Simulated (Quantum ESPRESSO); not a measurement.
Worked example: self-consistent single point of Si (R-3m, 2 atoms in the cell) in Quantum ESPRESSO.

Computed with PBEsol, PseudoDojo standard norm-conserving (PBESOL) pseudopotentials (plane waves; Quantum ESPRESSO).

The change in words: lattice scaled by 0.98; K_POINTS: automatic 8 8 8 0 0 0 → automatic 11 11 11 0 0 0. Reference geometry:
```yaml
crystal:
  lattice:
    - [0.00000, 2.70735, 2.70735]
    - [2.70735, 0.00000, 2.70735]
    - [2.70735, 2.70735, 0.00000]
  atoms:
    - { symbol: Si, position: [0.00533, 0.00533, 0.00533] }
    - { symbol: Si, position: [0.25000, 0.25000, 0.25000] }
```

Reference input (self-consistent single point, DFT, PBEsol, plane waves, PseudoDojo standard norm-conserving (PBESOL) pseudopotentials): ecutwfc = 40 Ry; occupations = smearing; smearing = fd; degauss = 0.000734986 Ry; potentials = {Si: Si.upf}; K_POINTS = automatic 8 8 8 0 0 0; conv_thr = 1e-11 Ry; mixing_beta = 0.5. This run's input differs from it in these lines:

```diff
@@ -28,7 +28,7 @@
 K_POINTS automatic
-8 8 8  0 0 0
+11 11 11  0 0 0
 CELL_PARAMETERS angstrom
-   0.0000000000     2.7073540000     2.7073540000
-   2.7073540000     0.0000000000     2.7073540000
-   2.7073540000     2.7073540000     0.0000000000
+   0.0000000000     2.6532070000     2.6532070000
+   2.6532070000     0.0000000000     2.6532070000
+   2.6532070000     2.6532070000     0.0000000000
```

The program printed (abridged):

```
     Self-consistent Calculation

     iteration #  1     ecut=    40.00 Ry     beta= 0.50

---- Real-time Memory Report at c_bands before calling an iterative solver
            64 MiB given to the printing process from OS
            29 MiB allocation reported by mallinfo(arena+hblkhd)
------------------

     Threshold (ethr) on eigenvalues was too large:
     Diagonalizing with lowered threshold

---- Real-time Memory Report at c_bands before calling an iterative solver
            65 MiB given to the printing process from OS
            30 MiB allocation reported by mallinfo(arena+hblkhd)
------------------

   [... lines left out ...]

---- Real-time Memory Report at c_bands before calling an iterative solver
            68 MiB given to the printing process from OS
            33 MiB allocation reported by mallinfo(arena+hblkhd)
------------------

     total energy              =     -16.92022283 Ry
     estimated scf accuracy    <          7.6E-11 Ry

     iteration #  8     ecut=    40.00 Ry     beta= 0.50

---- Real-time Memory Report at c_bands before calling an iterative solver
            70 MiB given to the printing process from OS
            34 MiB allocation reported by mallinfo(arena+hblkhd)
------------------
     End of self-consistent calculation

     the Fermi energy is     7.1603 ev

!    total energy              =     -16.92022283 Ry
     estimated scf accuracy    <          5.2E-12 Ry
     smearing contrib. (-TS)   =      -0.00000001 Ry
     internal energy E=F+TS    =     -16.92022282 Ry

     convergence has been achieved in   8 iterations

     Forces acting on atoms (cartesian axes, Ry/au):

     atom    1 type  1   force =    -0.01831281   -0.01831281   -0.01831281
     atom    2 type  1   force =     0.01831281    0.01831281    0.01831281

     Total force =     0.044857     Total SCF correction =     0.000000

          total   stress  (Ry/bohr**3)                   (kbar)     P=       76.44
   0.00051963   0.00011501   0.00011501           76.44       16.92       16.92
   0.00011501   0.00051963   0.00011501           16.92       76.44       16.92
   0.00011501   0.00011501   0.00051963           16.92       16.92       76.44

   JOB DONE.
```

The run converged in 8 iterations. Against the reference run the free energy rises by 28.2 meV/atom, the pressure goes from 0.97 to 7.64 GPa, the largest force goes from 0.737 to 0.816 eV/Å and the gap on the mesh goes from 0.342 to 0.187 eV. The full log also holds: “c_bands:  1 eigenvalues not converged”.

The starting cell has typed, rounded lattice constants, without a prior relaxation at this level. Its lattice was rescaled by up to half a per cent. One atom was moved a little off its site on purpose. For this run, on top of that: lattice scaled by 0.98. With a pressure of about 8 GPa the cell is away from its equilibrium volume at this level.
